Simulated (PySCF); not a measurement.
Gas-phase reaction: 4 CF₃ + 3 CH₄ ⇌ 2 CH₃CF₃ + 3 CH₂F₂

Method: PySCF energies (xtb for GFN2) plus ideal-gas RRHO corrections (1 bar). † marks an energy on the PBE0/def2-TZVP geometry and frequencies; other levels use their own. MP2 and CCSD(T) freeze the core. 6-31G* has spherical d functions here. Open shells (unrestricted): CF₃ (multiplicity 2); the rest are closed-shell singlets. GFN2 has no spin-polarisation term. MP2 isn't extrapolated to the basis-set limit; its ΔH°(298 K) is -725.1 kJ in def2-SVP and -770.2 kJ in def2-TZVPP. CCSD(T) isn't extrapolated to the basis-set limit; its ΔH°(298 K) is -716.4 kJ in def2-SVP and -751.6 kJ in def2-TZVPP. The harmonic model lacks anharmonicity and excited electronic states, which grow with temperature; levels with a mode under 35 cm⁻¹ are left out. Internal rotation in CH₃CF₃ is treated as a harmonic vibration of one conformer, which makes the entropy rough.

```
level                ΔE electronic, kJ  ΔH°(298 K), kJ  ΔS°(298 K), J/K  ΔG°(1400 K), kJ
-------------------  -----------------  --------------  ---------------  ---------------
CCSD(T)/def2-TZVPP†               -791            -752             -304             -326
GFN2-xTB                          -977            -956             -302             -540
HF/6-31G*                         -581            -532             -308              -97
MP2/def2-SVP†                     -765            -725             -304             -300
PBE0/def2-SVP†                    -741            -702             -304             -276
ωB97M-V/def2-TZVP†                -804            -765             -304             -340
```
ΔH° is lowest at GFN2-xTB and highest at HF/6-31G*. No reference value is set beside these.
